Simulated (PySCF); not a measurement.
C2H8O2Si, SMILES C(C)O[SiH2]O.

The structure is a stationary point at r2SCAN-D4/def2-SVP. The values are those of a single conformer.

Vertical ionisation energy (IE) and electron affinity (EA) in eV. Rows of orbital energies are one-electron estimates. Where ΔSCF, EOM or ADC give a negative EA the extra electron is unbound and the value depends on the basis.

```csv
level,IE,EA
"−ε(HOMO), −ε(LUMO), HF/def2-TZVP (PySCF)",12.11,-3.41
"−ε(HOMO), −ε(LUMO), PBE/def2-TZVP (PySCF)",6.67,0.32
```
